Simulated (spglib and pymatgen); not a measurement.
The cell below is in an arbitrary setting: basis, origin, orientation and order of atoms are not standard.

```xyz
6
Lattice="3.4528 3.4528 0.0000 0.0000 -3.4528 3.4528 0.0000 -3.4528 -3.4528" Properties=species:S:1:pos:R:3 pbc="T T T"
Cd     1.2785    -4.6460    -0.2802
Ni     0.4157    -3.7832     2.3098
Ni     0.4157    -2.0561     0.5827
Ni     2.1414    -2.0561    -1.1431
Ni     2.1414    -0.3304     0.5827
Yb     3.0049     0.5332    -2.0066
```

### Question
Find the space group, the conventional cell and the occupied Wyckoff positions.

### Answer
Cubic, point group -43m, Pearson symbol cF24; the primitive cell holds 6 atoms. Sites, in one of the equivalent choices of origin:

Space group F-43m (No. 216); a = b = c = 6.9056 Å, α = β = γ = 90.00°

| atom | site | symmetry | x | y | z |
|---|---|---|---|---|---|
| Yb | 4d | -43m | 0.7500 | 0.7500 | 0.7500 |
| Cd | 4a | -43m | 0.0000 | 0.0000 | 0.0000 |
| Ni | 16e | .3m | 0.1249 | 0.1249 | 0.3751 |

Coordinates from mp-1077738 of the Materials Project (computed, not measured). Analysis: spglib and pymatgen, 0.01 Å.
